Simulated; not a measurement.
A geometry optimisation was started from the structure below. [Ga(Me)2(NH2)]+, ligands placed rigidly round Ga1: trigonal planar.

```xyz
12

Ga    -0.1232    -0.1856     0.0162
C      1.9095    -0.1856     0.0162
H      2.3055     0.8062    -0.2106
H      2.3026    -0.8846    -0.7246
H      2.2890    -0.4761     0.9981
C     -1.1402     1.5758     0.0162
H     -0.8266     2.1935    -0.8289
H     -0.9443     2.1392     0.9318
H     -2.2174     1.4132    -0.0690
N     -1.0372    -1.7686     0.0162
H     -0.7057    -2.6277     0.4315
H     -1.8118    -1.9998    -0.5933
```
Charge +1, spin multiplicity 2.

Q: Where does a relaxation with B3LYP (VWN5)/def2-TZVP, unrestricted take it?

A: After 42 energy evaluations the energy has fallen by 0.341 eV and the intended bonds are there, in a shape that is planar with angles of 107°, 108° and 145°. The end point (C2v): minimum.

Final geometry:
Bond lengths (Å): Ga1–C2 1.964, Ga1–C6 1.964, Ga1–N10 2.022, C2–H3 1.089, C2–H4 1.090, C2–H5 1.090, C6–H7 1.089, C6–H8 1.091, C6–H9 1.090, N10–H11 1.023, N10–H12 1.023; angles (°): C2–Ga1–C6 145.0, C2–Ga1–N10 107.5, C6–Ga1–N10 107.5, Ga1–C2–H3 108.5, Ga1–C2–H4 109.5, Ga1–C2–H5 109.5, H3–C2–H4 110.1, H3–C2–H5 110.1, H4–C2–H5 109.1, Ga1–C6–H7 108.5, Ga1–C6–H8 109.5, Ga1–C6–H9 109.5, H7–C6–H8 110.1, H7–C6–H9 110.1, H8–C6–H9 109.1, Ga1–N10–H11 125.5, Ga1–N10–H12 125.5, H11–N10–H12 109.1.

At the end point <S²> = 0.76. Bonds are judged by distance (1.2 times the sum of covalent radii, 1.32 for bridging hydrogen, 1.5 where pieces are held stiffly; atoms across a flat four-ring of two O, N, S or halogen bridges, and doubly bridged s-block atoms, are not joined).
